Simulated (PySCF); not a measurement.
Gas-phase reaction: In(CH₃)₃ → InH₃ + C₃H₆ (cyclic)

Energies from PySCF, thermal terms from the rigid-rotor harmonic-oscillator model, ideal gas at 1 bar. † marks an energy on the PBE0/def2-TZVP geometry and frequencies; other levels use their own. MP2 freezes the core. All species are closed-shell singlets. In: scalar-relativistic def2 core potential, no spin-orbit coupling. Methyl groups turn as free rotors in In(CH₃)₃. InH₃: computed as isolated molecules; such fragments, hydroxides, amides, oligomers or adducts are transient or little studied in the gas. MP2 isn't extrapolated to the basis-set limit; its ΔH°(298 K) is 151.5 kJ in def2-SVP and 195.7 kJ in def2-TZVPP. The harmonic model lacks anharmonicity and excited electronic states, which grow with temperature; levels with a mode under 35 cm⁻¹ are left out. Soft modes under 120 cm⁻¹ make the harmonic entropy rough for In(CH₃)₃.

ΔH° and ΔS° at 298 K: BLYP/def2-TZVP† 160 kJ, 95 J/K; MP2/def2-TZVPP† 196 kJ, 95 J/K; PBE/def2-SVP 142 kJ, 93 J/K; PBE/def2-TZVP† 162 kJ, 95 J/K; PBE0/def2-SVP† 142 kJ, 95 J/K; LDA/def2-TZVP† 165 kJ, 95 J/K.

Question: With the heat capacities included, give log10 K (1 bar) at 600, 1000, 1200, 1800, 2000 K from BLYP/def2-TZVP†, MP2/def2-TZVPP†, PBE/def2-SVP, PBE/def2-TZVP†, PBE0/def2-SVP†, LDA/def2-TZVP†.

Answer: 
| T (K) | BLYP/def2-TZVP† | MP2/def2-TZVPP† | PBE/def2-SVP | PBE/def2-TZVP† | PBE0/def2-SVP† | LDA/def2-TZVP† |
|---|---|---|---|---|---|---|
| 600 | -9.1 | -12.2 | -7.6 | -9.3 | -7.5 | -9.5 |
| 1000 | -3.6 | -5.4 | -2.7 | -3.7 | -2.6 | -3.8 |
| 1200 | -2.2 | -3.7 | -1.5 | -2.3 | -1.4 | -2.4 |
| 1800 | 0.1 | -0.9 | 0.6 | 0.1 | 0.7 | 0.0 |
| 2000 | 0.6 | -0.3 | 1.0 | 0.5 | 1.1 | 0.5 |
